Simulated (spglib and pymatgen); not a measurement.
```cif
data_Er2Ni4Y2
_chemical_formula_sum 'Y2 Er2 Ni4'
_space_group_name_H-M_alt 'Pmc21'
_space_group_IT_number 26
_space_group_name_Hall 'P 2c -2'
_cell_length_a 4.04785
_cell_length_b 5.43063
_cell_length_c 7.12107
_cell_angle_alpha 90.000
_cell_angle_beta 90.000
_cell_angle_gamma 90.000
loop_
_atom_site_label
_atom_site_type_symbol
_atom_site_symmetry_multiplicity
_atom_site_Wyckoff_symbol
_atom_site_fract_x
_atom_site_fract_y
_atom_site_fract_z
_atom_site_occupancy
Y1 Y 2 b 0.50000 0.38152 0.32041 1
Er1 Er 2 a 0.00000 0.11784 0.68077 1
Ni1 Ni 2 a 0.00000 0.36469 0.03483 1
Ni2 Ni 2 b 0.50000 0.12413 0.96399 1
```

Q: Do the factor-group analysis of the Γ-point phonons.

A: Point group mm2, 8 atoms in the primitive cell, 24 modes. Γ = 8A1 + 4A2 + 4B1 + 8B2. Acoustic: A1 + B1 + B2. IR active: 7A1 + 3B1 + 7B2. Raman active: 7A1 + 4A2 + 3B1 + 7B2. Silent: none. (Labels as in phonopy's character tables, standard setting.)

Coordinates from mp-1215981 of the Materials Project (computed, not measured). Worked out with spglib and pymatgen to 0.01 Å.
